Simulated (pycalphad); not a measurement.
Freezing of Ti-Fe alloys with rising Fe

Computed with pycalphad from the COST 507 light-alloy database (1999), at 1 atm. The data set is of 1999 and partly superseded. Phase fractions are per mole of atoms.

Scheil-Gulliver runs (no diffusion in the solid, steps of 4 K) beside full equilibrium.

```json
[
 {"alloy": "Ti-4.62Fe (at.%)", "liquidus (°C)": "1586", "Scheil, half solid (°C)": "1533", "Scheil, 80 % solid (°C)": "1417", "Scheil, invariant end (°C)": "1076", "liquid left at that end": "0.02", "equilibrium solidus (°C)": "1452"},
 {"alloy": "Ti-6.16Fe (at.%)", "liquidus (°C)": "…", "Scheil, half solid (°C)": "…", "Scheil, 80 % solid (°C)": "…", "Scheil, invariant end (°C)": "1076", "liquid left at that end": "…", "equilibrium solidus (°C)": "…"},
 {"alloy": "Ti-12.32Fe (at.%)", "liquidus (°C)": "1426", "Scheil, half solid (°C)": "1307", "Scheil, 80 % solid (°C)": "1153", "Scheil, invariant end (°C)": "1076", "liquid left at that end": "0.10", "equilibrium solidus (°C)": "1244"}
]
```

Q: What belongs in the gaps?

A: 
- Ti-6.16Fe (at.%), liquidus (°C): 1556
- Ti-6.16Fe (at.%), Scheil, half solid (°C): 1486
- Ti-6.16Fe (at.%), Scheil, 80 % solid (°C): 1345
- Ti-6.16Fe (at.%), liquid left at that end: 0.03
- Ti-6.16Fe (at.%), equilibrium solidus (°C): 1401
